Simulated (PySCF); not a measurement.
The numbers are results of TPSSh-D3(BJ)/def2-TZVP (PySCF), not measurements. Isolated molecules, 0 K electronic values unless said otherwise. One relaxed conformer stands for a flexible species; it need not be the lowest. Excitations are Tamm–Dancoff values on a coarser integration grid. The basis has no diffuse functions, so Rydberg states are missing or too high.

Reference species (SMILES): `C=[OH+]` (charge +1, multiplicity 1).

```yaml
brightest of the four lowest singlets (TDA): 10.82 eV
S1 oscillator strength: 0.001
HOMO–LUMO gap: 7.14 eV
T1 excitation (TDA): 5.37 eV
```

After one change: the brightest of the four lowest singlets (TDA) decreases by 4.38 eV; the S1 oscillator strength hardly moves; the HOMO–LUMO gap drops by 2.39 eV; the T1 excitation (TDA) falls by 2.31 eV.

What was changed between the two runs? The new species is one of these.
(A) `[H]/[O+]=C/SC` (C–S–C–O torsion 0°)
(B) `[H]/[O+]=C\B(O)O`
(C) `[H]/[O+]=C\[SeH]` (O–C–Se–H torsion 0°)
(D) `[H]/[O+]=C/C=C` (C–C–C–O torsion 180°)

D, `[H]/[O+]=C/C=C` (C–C–C–O torsion 180°)
